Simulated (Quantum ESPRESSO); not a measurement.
```yaml
crystal:
  lattice:
    - [-4.20317, 4.20317, 3.35928]
    - [4.20317, -4.20317, 3.35928]
    - [4.20317, 4.20317, -3.35928]
  atoms:
    - { symbol: Sr, position: [0.00000, 0.00000, 0.00000] }
    - { symbol: Al, position: [0.00000, 0.50000, 0.50000] }
    - { symbol: Al, position: [0.50000, 0.00000, 0.50000] }
    - { symbol: Te, position: [0.07947, 0.92053, 0.50000] }
    - { symbol: Te, position: [0.92053, 0.42053, 0.84106] }
    - { symbol: Te, position: [0.42053, 0.57947, 0.50000] }
    - { symbol: Te, position: [0.57947, 0.07947, 0.15894] }
```
The cell comes from the Materials Project (a computed structure). It is Sr(AlTe2)2 in I422; whether this form has been observed was not checked. Stability against distortions was not tested. Forces on the atoms reach 0.18 eV/Å at this level.

A lattice sum over point charges, one formal value an element (Sr +2, Al +3, Te -2), with no Sternheimer factor, costs far less than a self-consistent run. Taken along the main axis of each site's self-consistent tensor, it gives:

```csv
site,"V along that axis, point charges (a.u.)"
Sr (atom 1),-0.003
"Al (atoms 2, 3)",-0.005
"Te (atoms 4, 5, 6, 7)",-0.037
```

Task: How do the values of a PBE PAW density (pw.x of a modified build of Quantum ESPRESSO, JTH datasets) with the all-electron reconstruction of Petrilli and co-workers compare?

Result: 
```
site  Vzz, PAW (a.u.)  PAW over point charges
----  ---------------  ----------------------
Sr              0.174                       –
Al              0.044                    -8.1
Te             -2.449                      66
```
Along that axis the sign differs on Al.  Cores are frozen. Against all-electron runs on small test molecules, this scheme's |Vzz| missed by −7 % on Al. Sr, Te had no test against all-electron runs. Spin–orbit coupling is left out, a limit on Te.
